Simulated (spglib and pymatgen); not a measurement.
Space group P6₃/mmc (No. 194); a = b = 3.328 Å, c = 33.396 Å, α = β = 90.00°, γ = 120.00°

```csv
atom,site,symmetry,x,y,z
Zn,4f,3m.,0.6667,0.3333,0.0922
Zn,4e,3m.,0.0000,0.0000,0.1711
In,2a,-3m.,0.0000,0.0000,0.0000
Ga,2d,-6m2,0.6667,0.3333,0.2500
O,4f,3m.,0.6667,0.3333,0.0328
O,4e,3m.,0.0000,0.0000,0.1111
O,4f,3m.,0.6667,0.3333,0.1900
O,2b,-6m2,0.0000,0.0000,0.2500
```

Primitive lattice vectors (Å):
```
 3.3278   0.0000   0.0000
-1.6639   2.8820   0.0000
 0.0000   0.0000  33.3961
```

Problem. Give the reciprocal lattice vectors (with 2π) and the volume of the Brillouin zone.

Solution. rows in 1/Å:
```
1.8881  1.0901  0.0000
0.0000  2.1802  0.0000
0.0000  0.0000  0.1881
```

Zone volume 0.7745 Å⁻³.

Problem. Reduce the Γ-centred 18×18×2 Monkhorst–Pack mesh by symmetry and time reversal: how many points are left?

Solution. 74 of 648.

Problem. Give a standard band path and its points in this reciprocal basis.

Solution. Several could match; the one computed here: the path of Hinuma et al. (seekpath, lattice type hP2): Γ–M, M–K, K–Γ, Γ–A, A–L, L–H, H–A, L–M, H–K.

```csv
point,k1,k2,k3
Γ,0.0000,0.0000,0.0000
M,0.5000,0.0000,0.0000
K,0.3333,0.3333,0.0000
A,0.0000,0.0000,0.5000
L,0.5000,0.0000,0.5000
H,0.3333,0.3333,0.5000
```

Structure: Materials Project mp-1153970, relaxed with DFT. By spglib and pymatgen, symprec 0.01 Å.
